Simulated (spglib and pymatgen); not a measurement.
Space group I4/mmm (No. 139); a = b = 3.951 Å, c = 14.477 Å, α = β = γ = 90.00°

| atom | site | symmetry | x | y | z |
|---|---|---|---|---|---|
| Cs | 2a | 4/mmm | 0.0000 | 0.0000 | 0.0000 |
| P | 4e | 4mm | 0.0000 | 0.0000 | 0.3375 |
| Ir | 4d | -4m2 | 0.0000 | 0.5000 | 0.2500 |

### Question
Describe the stacking of atomic layers parallel to (100) and the surface mesh of an ideal cut.

### Answer
Surface mesh 3.951 Å × 14.477 Å, angle 90.0°, area 57.20 Å². The stacking repeats (up to a lateral shift) every 1.976 Å. Layers (atoms within 0.1 Å grouped), per mesh:

| layer | height (Å) | atoms | gap to next (Å) |
|---|---|---|---|
| 1 | 0.00 | Cs Ir2 P2 | 1.98 |

The structure is the DFT-relaxed one (GGA, GGA+U or r2SCAN) of Materials Project entry mp-1207365. Analysis: spglib and pymatgen, 0.01 Å.
